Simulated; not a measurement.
## Habitual settings against a tight run: Sr2Mg (P1, 3 atoms in the cell)

Self-consistent single point.

```yaml
crystal:
  lattice:
    - [-2.01536, 2.13300, 7.41695]
    - [2.01536, -2.13300, 7.41695]
    - [2.01536, 2.13300, -7.41695]
  atoms:
    - { symbol: Sr, position: [0.85310, 0.85578, 0.99473] }
    - { symbol: Sr, position: [0.15016, 0.14164, 0.00458] }
    - { symbol: Mg, position: [0.49674, 0.50258, 0.00070] }
```

Method of the run: PBEsol, PAW files made with PBE (plane waves).

Base settings: basis.ecutwfc = 420 eV; kpoints.mp_grid.grid = 7 7 9; hamiltonian.xc = pbesol; hamiltonian.pseudopotentials = {kind: paw} (the program's default PAW files); scf.occupations.method = cold; scf.occupations.width = 0.2 eV.

Tight run (finer mesh or higher cutoff; not a proven limit): basis.ecutwfc: 420 eV → 590 eV; kpoints.mp_grid.grid: 7 7 9 → 10 10 13; scf.convergence.dr2_threshold: default (1e-07 eV) → 1e-09 eV. It gave Fermi level (on the code's own zero) 5.20 eV; pressure -0.61 GPa; largest force (vector length) 0.081 eV/Å.

Quick runs, as changes from the base:
- A: the base itself
- B: kpoints.mp_grid.grid: 7 7 9 → 4 4 4; scf.occupations.method: cold → methfessel_paxton; scf.occupations.width: 0.2 eV → 0.272 eV
- C: basis.ecutwfc: 420 eV → 335 eV; kpoints.mp_grid.grid: 7 7 9 → 6 6 6
- D: basis.ecutwfc: 420 eV → 295 eV; kpoints.mp_grid.grid: 7 7 9 → 8 8 8; hamiltonian.xc: pbesol → lda; scf.occupations.method: cold → gaussian; scf.occupations.width: 0.2 eV → 0.272 eV; kpoints.mp_grid.shift: default → 0.5 0.5 0.5 [LDA (PW92)]
- E: basis.ecutwfc: 420 eV → 250 eV; kpoints.mp_grid.grid: 7 7 9 → 3 3 3; scf.occupations.width: 0.2 eV → 0.136 eV
- F: basis.ecutwfc: 420 eV → 250 eV; kpoints.mp_grid.grid: 7 7 9 → 6 6 6; kpoints.mp_grid.shift: default → 0.5 0.5 0.5

Energies are extrapolated to zero smearing width, which holds to low order in the width alone.

Dashes: energy of D, another energy zero.

† marks runs with another functional, U, potentials or spin treatment: their distance from the tight run is not a convergence error alone.

The count of work is k-points × plane waves × bands × iterations; it is no time. 

Pressures in the table are the program's without its Pulay estimate, at a fixed set of plane waves; the tight run's value above holds the estimate.

The starting cell comes from a database of computed structures (which also holds hypothetical and non-ambient phases and stackings), without a prior relaxation at this level. Its atoms were displaced at random from the sites of space group no. 71.

| run | energy less tight (meV/atom) | pressure less tight (GPa) | largest miss in a force vector (eV/Å) | count of work / tight |
|---|---|---|---|---|
| A | -0.4 | 0.00 | 0.003 | 0.18 |
| B | 11.2 | 0.01 | 0.131 | 0.033 |
| C | 4.3 | -0.04 | 0.007 | 0.065 |
| D† | – | -1.38 | 0.014 | 0.11 |
| E | 187.3 | -3.03 | 0.035 | 0.0047 |
| F | 116.0 | -3.06 | 0.005 | 0.036 |

Among the runs at the tight run's level, the energy misses run from 0.4 to 187.3 meV/atom.

Keys are those of the program.
